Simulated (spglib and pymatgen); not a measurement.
## Sr$_{3}$Sc$_{2}$Cu$_{2}$S$_{2}$O$_{5}$: one structure

The cell below is in an arbitrary setting: basis, origin, orientation and order of atoms are not standard.

```
Sr3Sc2Cu2S2O5
1.0
   -2.04815    -2.04815    13.07918
    4.09630     0.00000     0.00000
    0.00000     0.00000    26.15836
Cu O S Sc Sr
2 5 2 2 3
Cartesian
 -0.59222  -0.96195  25.12864
 -0.59222  -0.96195  12.04946
 -0.59222  -0.96195  16.32059
  1.45593  -0.96195  18.58905
 -0.59222  -0.96195  29.39977
 -0.59222  -0.96195  20.85750
 -0.59222  -0.96195   7.77832
  1.45593  -0.96195  23.79927
  1.45593  -0.96195  13.37882
  1.45593  -0.96195  16.59342
  1.45593  -0.96195  20.58467
  1.45593  -0.96195  31.66823
  1.45593  -0.96195   9.29969
  1.45593  -0.96195  27.87840
```

Task: Find the space group, the conventional cell and the occupied Wyckoff positions.

Result: Tetragonal, point group 4/mmm, Pearson symbol tI28; the primitive cell holds 14 atoms. Sites, in one of the equivalent choices of origin:

Space group I4/mmm (No. 139); a = b = 4.096 Å, c = 26.158 Å, α = β = γ = 90.00°

```json
[
 {"atom": "Sr", "site": "2b", "symmetry": "4/mmm", "x": "0.0000", "y": "0.0000", "z": "0.5000"},
 {"atom": "Sr", "site": "4e", "symmetry": "4mm", "x": "0.0000", "y": "0.0000", "z": "0.3551"},
 {"atom": "Sc", "site": "4e", "symmetry": "4mm", "x": "0.0000", "y": "0.0000", "z": "0.0763"},
 {"atom": "Cu", "site": "4d", "symmetry": "-4m2", "x": "0.0000", "y": "0.5000", "z": "0.2500"},
 {"atom": "S", "site": "4e", "symmetry": "4mm", "x": "0.0000", "y": "0.0000", "z": "0.1992"},
 {"atom": "O", "site": "2a", "symmetry": "4/mmm", "x": "0.0000", "y": "0.0000", "z": "0.0000"},
 {"atom": "O", "site": "8g", "symmetry": "2mm.", "x": "0.0000", "y": "0.5000", "z": "0.0867"}
]
```

Coordinates from mp-15900 of the Materials Project (computed, not measured). Worked out with spglib and pymatgen to 0.01 Å.
